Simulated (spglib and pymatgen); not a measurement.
**Eu2Ti2O7 in Fd-3m**

Space group Fd-3m, origin choice 1 (No. 227); a = b = c = 10.2247 Å, α = β = γ = 90.00°

```
atom  site  symmetry       x       y       z
----  ----  --------  ------  ------  ------
Eu     16d      .-3m  0.6250  0.6250  0.6250
Ti     16c      .-3m  0.1250  0.1250  0.1250
O      48f      2.mm  0.0000  0.0000  0.2013
O       8b      -43m  0.5000  0.5000  0.5000
```

Question: What layers does a cut along (211) meet, and what is the surface unit cell?

Answer: Surface mesh 7.230 Å × 17.710 Å, angle 90.0°, area 128.04 Å². The stacking repeats (up to a lateral shift) every 2.087 Å. Layers (atoms within 0.1 Å grouped), per mesh:

```json
[
 {"layer": "1", "height (Å)": "0.00", "atoms": "O2", "formal charge": "-4", "gap to next (Å)": "0.41"},
 {"layer": "2", "height (Å)": "0.41", "atoms": "O2 Ti2 Eu2", "formal charge": "+10", "gap to next (Å)": "0.41"},
 {"layer": "3", "height (Å)": "0.81", "atoms": "O2", "formal charge": "-4", "gap to next (Å)": "0.43"},
 {"layer": "4", "height (Å)": "1.25", "atoms": "O4", "formal charge": "-8", "gap to next (Å)": "0.20"},
 {"layer": "5", "height (Å)": "1.45", "atoms": "Ti2 Eu2", "formal charge": "+14", "gap to next (Å)": "0.20"},
 {"layer": "6", "height (Å)": "1.65", "atoms": "O4", "formal charge": "-8", "gap to next (Å)": "0.43"}
]
```

With formal charges Eu +3, Ti +4, O -2: every repeat unit of whole layers carries a dipole, Tasker type III (polar); the ideal cut needs charge compensation.

The structure is the DFT-relaxed one (GGA, GGA+U or r2SCAN) of Materials Project entry mp-505801. (spglib and pymatgen; tolerance 0.01 Å.)
